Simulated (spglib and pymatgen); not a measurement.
**PmN in Fm-3m**

Space group Fm-3m (No. 225); a = 5.0981 Å, b = 5.0981 Å, c = 5.0981 Å, α = 90.00°, β = 90.00°, γ = 90.00°

```csv
atom,site,symmetry,x,y,z
Pm,4a,m-3m,0.0000,0.0000,0.0000
N,4b,m-3m,0.5000,0.5000,0.5000
```

Task: Decompose the zone-centre vibrations into irreducible representations and say which are IR or Raman active.

Result: Point group m-3m, 2 atoms in the primitive cell, 6 modes. Γ = 2T1u. Acoustic: T1u. IR active: T1u. Raman active: none. Silent: none. (Labels as in phonopy's character tables, standard setting.)

Coordinates from mp-1018160 of the Materials Project (computed, not measured). Worked out with spglib and pymatgen to 0.01 Å.
